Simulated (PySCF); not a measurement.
Gas-phase reaction: 2 PH2 + 2 SiH2(NH2)2 ⇌ H3SiPH2 + PH3 + Si(NH2)4

Energies from PySCF, thermal terms from the rigid-rotor harmonic-oscillator model, ideal gas at 1 bar. † marks an energy on the PBE0/def2-TZVP geometry and frequencies; other levels use their own. CCSD(T) freezes the core. 6-31G* has spherical d functions here. Open shells (unrestricted): PH2 (multiplicity 2); the rest are closed-shell singlets. B3LYP is the form with VWN-RPA correlation. PH2, SiH2(NH2)2, Si(NH2)4: computed as isolated molecules; such fragments, hydroxides, amides, oligomers or adducts are transient or little studied in the gas. CCSD(T) isn't extrapolated to the basis-set limit.

| level | ΔH°(298 K), kJ |
|---|---|
| B3LYP/6-31G* | -266 |
| B3LYP/def2-TZVP† | [?] |
| CCSD(T)/def2-SVP† | [?] |
| HF/6-31G* | [?] |
| PBE/def2-SVP | -293 |
| PBE0/def2-TZVP | -290 |
| ωB97M-V/def2-TZVP† | -305 |

### Question
Some entries are withheld; supply them.

### Answer

- B3LYP/def2-TZVP†, ΔH°(298 K), kJ: -266
- CCSD(T)/def2-SVP†, ΔH°(298 K), kJ: -264
- HF/6-31G*, ΔH°(298 K), kJ: -176
